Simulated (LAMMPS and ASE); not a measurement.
Interatomic potentials scored against PBE on 6 thermal frames of Ge (diamond structure), 64 atoms, from CHGNet MD at 910 K and 0 GPa (started from the crystal; by its diffusion the run was liquid).

Reference: DFT, PBE, plane waves, the unnamed code's soft norm-conserving pseudopotentials, run with the unnamed code at one k-point, whose own sampling error enters the misses (most for metals); rms force 0.70 eV/Å, static pressure 1.4 GPa, which carries the basis error of a finite cutoff. Potentials ran in LAMMPS and ASE. The frames were drawn by MD with CHGNet 0.3.0, so they lie where that potential goes, which can favour it. The MPtrj networks were trained on PBE and PBE+U, and their training set holds relaxations of crystals, many of these compositions among them. Potentials trained on another functional, or fitted to measurement, also carry the gap between that and the reference.

- fitted Lennard-Jones: Lennard-Jones 12-6 pair potential, with sigma and epsilon fitted to these very forces
- CHGNet 0.3.0: CHGNet 0.3.0, trained on MPtrj (PBE and PBE+U)
- CHGNet r2SCAN: CHGNet transfer-learned on r2SCAN data
- SevenNet-l3i5: SevenNet-l3i5, trained on MPtrj
- SNAP Ge_Zuo_JPCA2020.snap: classical MD, LAMMPS pair style snap, file Ge_Zuo_JPCA2020.snap
- SevenNet-0: SevenNet-0, trained on MPtrj
- SiCGe.tersoff-Si(D)-Ge: classical MD, LAMMPS pair style tersoff, file SiCGe.tersoff (SiCGe.tersoff-Si(D)-Ge)
- Ge.tersoff: classical MD, LAMMPS pair style tersoff, file Ge.tersoff
- SNAP Ge_Zuo_JPCA2020.quadratic.snap: classical MD, LAMMPS pair style snap, file Ge_Zuo_JPCA2020.quadratic.snap

| potential | force RMSE (eV/Å) | RMSE over rms force | force correlation | relative energy RMSE (meV/atom) | static pressure miss (GPa) |
|---|---|---|---|---|---|
| fitted Lennard-Jones | 0.31 | 0.44 | … | 11 | +0.7 |
| CHGNet 0.3.0 | 0.33 | 0.48 | 0.92 | 7.7 | -2.0 |
| CHGNet r2SCAN | 0.57 | 0.81 | 0.62 | 13 | -4.1 |
| SevenNet-l3i5 | 0.24 | 0.34 | 0.94 | 11 | -1.9 |
| SNAP Ge_Zuo_JPCA2020.snap | 0.45 | 0.64 | 0.82 | 12 | … |
| SevenNet-0 | 0.23 | 0.33 | 0.95 | 9.7 | … |
| SiCGe.tersoff-Si(D)-Ge | 2.1 | 3.01 | 0.60 | 36 | -14.4 |
| Ge.tersoff | 2.6 | 3.78 | 0.46 | 43 | -25.5 |
| SNAP Ge_Zuo_JPCA2020.quadratic.snap | 0.34 | 0.49 | … | 8.8 | +1.9 |

Task: Fill in the missing entries.

Result: 
- SevenNet-0, static pressure miss (GPa): -1.7
- SNAP Ge_Zuo_JPCA2020.quadratic.snap, force correlation: 0.92
- fitted Lennard-Jones, force correlation: 0.90
- SNAP Ge_Zuo_JPCA2020.snap, static pressure miss (GPa): +5.6
